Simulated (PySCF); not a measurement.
Gas-phase reaction: 3 Sn(CH₃)₄ + C₆H₆ ⇌ 3 SnH₄ + 6 C₃H₅ (allyl)

Computed with PySCF (xtb for GFN2) and rigid-rotor harmonic-oscillator thermochemistry at 1 bar. S°(298 K) at PBE0/def2-TZVP differs from the NASA 1993 table for C₃H₅ (allyl) (-17 J/mol/K); whether the harmonic model or the table's entry is off was not settled. † marks an energy on the PBE0/def2-TZVP geometry and frequencies; other levels use their own. Open shells (unrestricted): C₃H₅ (allyl) (multiplicity 2); the rest are closed-shell singlets. GFN2 has no spin-polarisation term. B3LYP is the form with VWN-RPA correlation. Sn: scalar-relativistic def2 core potential, no spin-orbit coupling. The harmonic model lacks anharmonicity and excited electronic states, which grow with temperature; levels with a mode under 35 cm⁻¹ are left out. Internal rotation in Sn(CH₃)₄ is treated as a harmonic vibration of one conformer, which makes the entropy rough. Warning, spin contamination: C₃H₅ (allyl) (HF/def2-TZVP†).

ΔH° and ΔS° at 298 K: B3LYP/def2-TZVP† 1222 kJ, 730 J/K; BLYP/def2-TZVP† 1160 kJ, 730 J/K; GFN2-xTB 1052 kJ, 695 J/K; HF/def2-TZVP† 812 kJ, 730 J/K.

**Question.** With the heat capacities included, give log10 K (1 bar) at 800, 1400, 1600, 2000, 2500 K from B3LYP/def2-TZVP†, BLYP/def2-TZVP†, GFN2-xTB, HF/def2-TZVP†.

**Answer.** 
```csv
T (K),B3LYP/def2-TZVP†,BLYP/def2-TZVP†,GFN2-xTB,HF/def2-TZVP†
800,-42.2,-38.2,-32.8,-15.4
1400,-8.7,-6.4,-3.9,6.6
1600,-3.2,-1.1,0.8,10.2
2000,4.4,6.0,7.3,15.1
2500,10.4,11.7,12.4,18.9
```
